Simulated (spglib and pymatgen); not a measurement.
Space group P6/mmm (No. 191); a = b = 4.998 Å, c = 9.743 Å, α = β = 90.00°, γ = 120.00°

```json
[
 {"atom": "Er", "site": "1a", "symmetry": "6/mmm", "x": "0.0000", "y": "0.0000", "z": "0.0000"},
 {"atom": "Er", "site": "2e", "symmetry": "6mm", "x": "0.0000", "y": "0.0000", "z": "0.3423"},
 {"atom": "Co", "site": "2c", "symmetry": "-6m2", "x": "0.3333", "y": "0.6667", "z": "0.0000"},
 {"atom": "Co", "site": "3g", "symmetry": "mmm", "x": "0.5000", "y": "0.5000", "z": "0.5000"},
 {"atom": "Co", "site": "6i", "symmetry": "2mm", "x": "0.5000", "y": "0.5000", "z": "0.2016"},
 {"atom": "B", "site": "4h", "symmetry": "3m.", "x": "0.3333", "y": "0.6667", "z": "0.3497"}
]
```

### Question
Generate every atomic position in the conventional cell.

### Answer
18 atoms, in fractional coordinates:

```csv
atom,x,y,z
Er,0.0000,0.0000,0.0000
Er,0.0000,0.0000,0.3423
Er,0.0000,0.0000,0.6577
Co,0.3333,0.6667,0.0000
Co,0.6667,0.3333,0.0000
Co,0.0000,0.5000,0.5000
Co,0.5000,0.0000,0.5000
Co,0.5000,0.5000,0.5000
Co,0.0000,0.5000,0.2016
Co,0.0000,0.5000,0.7984
Co,0.5000,0.0000,0.2016
Co,0.5000,0.0000,0.7984
Co,0.5000,0.5000,0.2016
Co,0.5000,0.5000,0.7984
B,0.3333,0.6667,0.3497
B,0.3333,0.6667,0.6503
B,0.6667,0.3333,0.3497
B,0.6667,0.3333,0.6503
```

The structure is the DFT-relaxed one (GGA, GGA+U or r2SCAN) of Materials Project entry mp-1181434. Worked out with spglib and pymatgen to 0.01 Å.
